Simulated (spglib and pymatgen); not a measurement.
Space group Pnma (No. 62); a = 12.3808 Å, b = 4.4821 Å, c = 12.1545 Å, α = β = γ = 90.00°

```tsv
atom	site	symmetry	x	y	z
Ce	4c	.m.	0.4885	0.2500	0.1871
Ce	4c	.m.	0.1936	0.7500	0.0026
Te	4c	.m.	0.0453	0.2500	0.8747
Te	4c	.m.	0.1210	0.7500	0.4440
Te	4c	.m.	0.2273	0.2500	0.1999
```

### Question
List all atoms of the conventional cell.

### Answer
20 atoms, in fractional coordinates:

```json
[
 {"atom": "Ce", "x": "0.0115", "y": "0.7500", "z": "0.6871"},
 {"atom": "Ce", "x": "0.4885", "y": "0.2500", "z": "0.1871"},
 {"atom": "Ce", "x": "0.5115", "y": "0.7500", "z": "0.8129"},
 {"atom": "Ce", "x": "0.9885", "y": "0.2500", "z": "0.3129"},
 {"atom": "Ce", "x": "0.1936", "y": "0.7500", "z": "0.0026"},
 {"atom": "Ce", "x": "0.3064", "y": "0.2500", "z": "0.5026"},
 {"atom": "Ce", "x": "0.6936", "y": "0.7500", "z": "0.4974"},
 {"atom": "Ce", "x": "0.8064", "y": "0.2500", "z": "0.9974"},
 {"atom": "Te", "x": "0.0453", "y": "0.2500", "z": "0.8747"},
 {"atom": "Te", "x": "0.4547", "y": "0.7500", "z": "0.3747"},
 {"atom": "Te", "x": "0.5453", "y": "0.2500", "z": "0.6253"},
 {"atom": "Te", "x": "0.9547", "y": "0.7500", "z": "0.1253"},
 {"atom": "Te", "x": "0.1210", "y": "0.7500", "z": "0.4440"},
 {"atom": "Te", "x": "0.3790", "y": "0.2500", "z": "0.9440"},
 {"atom": "Te", "x": "0.6210", "y": "0.7500", "z": "0.0560"},
 {"atom": "Te", "x": "0.8790", "y": "0.2500", "z": "0.5560"},
 {"atom": "Te", "x": "0.2273", "y": "0.2500", "z": "0.1999"},
 {"atom": "Te", "x": "0.2727", "y": "0.7500", "z": "0.6999"},
 {"atom": "Te", "x": "0.7273", "y": "0.2500", "z": "0.3001"},
 {"atom": "Te", "x": "0.7727", "y": "0.7500", "z": "0.8001"}
]
```

The structure is the DFT-relaxed one (GGA, GGA+U or r2SCAN) of Materials Project entry mp-1188216. Worked out with spglib and pymatgen to 0.01 Å.
